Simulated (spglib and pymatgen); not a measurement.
Space group P4/nmm, origin choice 1 (No. 129); a = 3.9072 Å, b = 3.9072 Å, c = 9.4057 Å, α = 90.00°, β = 90.00°, γ = 90.00°

| atom | site | symmetry | x | y | z |
|---|---|---|---|---|---|
| Ho | 2c | 4mm | 0.0000 | 0.5000 | 0.1144 |
| I | 2c | 4mm | 0.5000 | 0.0000 | 0.3175 |
| O | 2a | -4m2 | 0.0000 | 0.0000 | 0.0000 |

The cell is strained by -2 % along [100]; perpendicular directions and fractional coordinates are kept.

### Question
What space group results, and how do the sites split?

### Answer
Orthorhombic, point group mmm (order 8, from 16), Pearson symbol oP6. (No energy is implied.) Sites in one of the equivalent settings:

Space group Pmmn, origin choice 1 (No. 59); a = 3.8290 Å, b = 3.9072 Å, c = 9.4057 Å, α = β = γ = 90.00°

| atom | site | symmetry | x | y | z |
|---|---|---|---|---|---|
| Ho | 2b | mm2 | 0.0000 | 0.5000 | 0.1144 |
| I | 2b | mm2 | 0.5000 | 0.0000 | 0.3175 |
| O | 2a | mm2 | 0.0000 | 0.0000 | 0.0000 |

The structure is the DFT-relaxed one (GGA, GGA+U or r2SCAN) of Materials Project entry mp-753173. Analysis: spglib and pymatgen, 0.01 Å.
